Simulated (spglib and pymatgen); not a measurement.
This cell was written in a non-standard basis with a shifted origin.

```xyz
23
Lattice="5.6996 8.5726 -5.4506 5.2243 6.2600 5.9560 4.3576 -3.4958 8.4110" Properties=species:S:1:pos:R:3 pbc="T T T"
Ge     5.4989     2.8975     5.1201
Ge     6.7359     6.7271     0.0103
Mg     9.2948     7.8039     5.1929
S      7.2301     6.2011     5.2357
S     10.9121     5.3834     9.0442
S      5.8851     3.7071     7.1821
S     11.3346     9.4204     5.1958
S      7.3272     2.4499     3.9869
S      4.1714     1.1115     5.4426
S      8.0917     3.9661    10.2819
S      2.6148     3.6687    -1.2102
S      4.0618     1.8860     1.8285
S      4.8383     6.2972    -1.1157
S      6.5413     5.5613     1.9223
S     10.7022     5.6648     5.6589
S      4.1757     4.4284     4.1395
S      9.2591     7.4914     2.6092
Sm     3.9731     4.5803     1.1020
Sm    12.0237     7.5916     7.2394
Sm     9.9571    10.2193     2.8675
Sm     9.0453     4.8317     3.5243
Sm     8.2966     5.4929     7.7168
Sm    10.5998     4.5983    11.7859
```

Find the space group, the conventional cell and the occupied Wyckoff positions.

Trigonal, point group 3, Pearson symbol hP23; the primitive cell holds 23 atoms. Sites, in one of the equivalent choices of origin:

Space group P3 (No. 143); a = 10.097 Å, b = 10.097 Å, c = 5.808 Å, α = 90.00°, β = 90.00°, γ = 120.00°

```
atom  site  symmetry       x       y       z
----  ----  --------  ------  ------  ------
Sm      3d         1  0.2261  0.3594  0.2516
Sm      3d         1  0.3568  0.1328  0.7544
Mg      1a       3..  0.0000  0.0000  0.4683
Ge      1b       3..  0.3333  0.6667  0.8336
Ge      1c       3..  0.6667  0.3333  0.3369
S       3d         1  0.1008  0.5193  0.9898
S       3d         1  0.5806  0.1009  0.4937
S       1b       3..  0.3333  0.6667  0.4553
S       1c       3..  0.6667  0.3333  0.9580
S       3d         1  0.2506  0.0933  0.2330
S       3d         1  0.1543  0.2491  0.7117
```

Structure: Materials Project mp-1219149, relaxed with DFT. Worked out with spglib and pymatgen to 0.01 Å.
